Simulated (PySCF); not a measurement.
Gas-phase reaction: CH2CHF + CH3CHF2 = 3 CHF + CH4

Method: PySCF energies plus ideal-gas RRHO corrections (1 bar). † marks an energy on the PBE0/def2-TZVP geometry and frequencies. CCSD(T) freezes the core. All species are closed-shell singlets. B3LYP is the form with VWN-RPA correlation. CHF: computed as isolated molecules; such fragments, hydroxides, amides, oligomers or adducts are transient or little studied in the gas. CCSD(T) isn't extrapolated to the basis-set limit.

B3LYP/def2-TZVP† gives ΔH°(298 K) = 999 kJ.

Problem. What do PBE0/def2-QZVP†, HF/def2-TZVP†, CCSD(T)/def2-TZVPP† give?

Solution. PBE0/def2-QZVP†: 1065 kJ; HF/def2-TZVP†: 905 kJ; CCSD(T)/def2-TZVPP†: 996 kJ. For scale, ΔH°(298 K) is 999 kJ at this level, 1004 kJ at ωB97M-V/def2-TZVP†, and runs from 905 to 1188 kJ over the 20 levels computed.
